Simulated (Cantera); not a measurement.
Source: NASA polynomial tables (part measured, part estimated), evaluated in Cantera. Values are per mole of reaction as written; species without (g) are pure solids or liquids, kept so even where they would boil at 1 bar.

Task: Between 423 and 873 K, where is each reaction favourable under standard conditions?
- 4 NF3(g) + 6 K2O = 3 O2(g) + 4 N(g) + 12 KF

Result: 
- 4 NF3(g) + 6 K2O = 3 O2(g) + 4 N(g) + 12 KF: ΔG° is -2405 kJ at 423 K and -2588 kJ at 873 K; it stays negative (K > 1). ΔH° is -2248 kJ and ΔS° 390 J/K at 873 K.
